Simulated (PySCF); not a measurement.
Gas-phase reaction: 6 CHF + F₂ ⇌ 4 CF₂ + 2 CH₃

Method: PySCF energies (xtb for GFN2) plus ideal-gas RRHO corrections (1 bar). † marks an energy on the PBE0/def2-TZVP geometry and frequencies; other levels use their own. CCSD(T) freezes the core. Open shells (unrestricted): CH₃ (multiplicity 2); the rest are closed-shell singlets. GFN2 has no spin-polarisation term. CHF: computed as isolated molecules; such fragments, hydroxides, amides, oligomers or adducts are transient or little studied in the gas. CCSD(T) isn't extrapolated to the basis-set limit.

| level | ΔH°(298 K), kJ |
|---|---|
| CCSD(T)/def2-SVP† | ? |
| GFN2-xTB | ? |
| PBE0/def2-TZVP | -1446 |
| r2SCAN/def2-TZVP† | -1490 |
| ωB97X-V/def2-TZVP† | -1386 |

What belongs in the gaps?


- CCSD(T)/def2-SVP†, ΔH°(298 K), kJ: -1384
- GFN2-xTB, ΔH°(298 K), kJ: -1012
